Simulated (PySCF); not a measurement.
Gas-phase reaction: NH₃ + 6 SiH₂Cl → SiCl₃NH₂ + SiHCl₃ + 4 SiH₃

Computed with PySCF and rigid-rotor harmonic-oscillator thermochemistry at 1 bar. † marks an energy on the PBE0/def2-TZVP geometry and frequencies. MP2 freezes the core. Open shells (unrestricted): SiH₂Cl (multiplicity 2), SiH₃ (multiplicity 2); the rest are closed-shell singlets. SiH₂Cl, SiCl₃NH₂: computed as isolated molecules; such fragments, hydroxides, amides, oligomers or adducts are transient or little studied in the gas. MP2 isn't extrapolated to the basis-set limit.

M06-2X/def2-TZVP† gives ΔH°(298 K) = -407 kJ.

What do HF/def2-TZVP†, MP2/def2-SVP†, ωB97M-V/def2-TZVP† give?

HF/def2-TZVP†: -336 kJ; MP2/def2-SVP†: -449 kJ; ωB97M-V/def2-TZVP†: -439 kJ. For scale, ΔH°(298 K) is -407 kJ at this level, -439 kJ at ωB97M-V/def2-TZVP†, and runs from -449 to -322 kJ over the 20 levels computed.
